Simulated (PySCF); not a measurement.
Gas-phase reaction: GeF₂ + 5 Ge₂H₆ → 2 GeH₃F + 3 Ge₃H₈

Energies from PySCF, thermal terms from the rigid-rotor harmonic-oscillator model, ideal gas at 1 bar. † marks an energy on the PBE0/def2-TZVP geometry and frequencies; other levels use their own. MP2 freezes the core. All species are closed-shell singlets. Ge: all electrons, no relativistic terms. MP2 isn't extrapolated to the basis-set limit; its ΔH°(298 K) is -68.0 kJ in def2-SVP and -77.9 kJ in def2-TZVPP. The harmonic model lacks anharmonicity and excited electronic states, which grow with temperature; levels with a mode under 35 cm⁻¹ are left out. Internal rotation in Ge₂H₆, Ge₃H₈ is treated as a harmonic vibration of one conformer, which makes the entropy rough.

ΔH° and ΔS° at 298 K: HF/def2-TZVP† -46 kJ, -107 J/K; MP2/def2-SVP† -68 kJ, -107 J/K; PBE/def2-TZVP† -27 kJ, -107 J/K; PBE0/def2-QZVP† -47 kJ, -107 J/K; PBE0/def2-SVP† -51 kJ, -107 J/K; PBE0/def2-TZVP -49 kJ, -107 J/K.

With the heat capacities included, give log10 K (1 bar) at 500, 800, 1000, 1800, 2500 K from HF/def2-TZVP†, MP2/def2-SVP†, PBE/def2-TZVP†, PBE0/def2-QZVP†, PBE0/def2-SVP†, PBE0/def2-TZVP.


| T (K) | HF/def2-TZVP† | MP2/def2-SVP† | PBE/def2-TZVP† | PBE0/def2-QZVP† | PBE0/def2-SVP† | PBE0/def2-TZVP |
|---|---|---|---|---|---|---|
| 500 | -0.7 | 1.6 | -2.7 | -0.6 | -0.2 | -0.4 |
| 800 | -2.3 | -0.9 | -3.6 | -2.3 | -2.0 | -2.2 |
| 1000 | -2.8 | -1.7 | -3.8 | -2.8 | -2.6 | -2.7 |
| 1800 | -3.6 | -2.9 | -4.1 | -3.5 | -3.4 | -3.5 |
| 2500 | -3.7 | -3.3 | -4.1 | -3.7 | -3.6 | -3.7 |
